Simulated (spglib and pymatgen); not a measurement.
```cif
data_Cs4Gd4Te12Zn4
_chemical_formula_sum 'Cs4 Gd4 Zn4 Te12'
_space_group_name_H-M_alt 'Cmcm'
_space_group_IT_number 63
_space_group_name_Hall '-C 2c 2'
_cell_length_a 4.44911
_cell_length_b 17.05134
_cell_length_c 11.81492
_cell_angle_alpha 90.000
_cell_angle_beta 90.000
_cell_angle_gamma 90.000
loop_
_atom_site_label
_atom_site_type_symbol
_atom_site_symmetry_multiplicity
_atom_site_Wyckoff_symbol
_atom_site_fract_x
_atom_site_fract_y
_atom_site_fract_z
_atom_site_occupancy
Cs1 Cs 4 c 0.00000 0.25538 0.25000 1
Gd1 Gd 4 a 0.00000 0.00000 0.00000 1
Zn1 Zn 4 c 0.00000 0.53911 0.25000 1
Te1 Te 8 f 0.00000 0.62106 0.06057 1
Te2 Te 4 c 0.00000 0.05725 0.75000 1
```

Task: What layers does a cut along (110) meet, and what is the surface unit cell?

Result: Surface mesh 8.811 Å × 11.815 Å, angle 90.0°, area 104.10 Å². The stacking repeats (up to a lateral shift) every 4.305 Å. Layers (atoms within 0.1 Å grouped), per mesh:

```
layer  height (Å)  atoms  gap to next (Å)
-----  ----------  -----  ---------------
1            0.00     Te             0.25
2            0.25    Gd2             0.25
3            0.49     Te             0.85
4            1.35     Cs             0.53
5            1.88    Te2             0.35
6            2.23     Zn             0.34
7            2.57     Zn             0.35
8            2.92    Te2             0.53
9            3.45     Cs             0.85
```

Structure: Materials Project mp-1104469, relaxed with DFT. (spglib and pymatgen; tolerance 0.01 Å.)
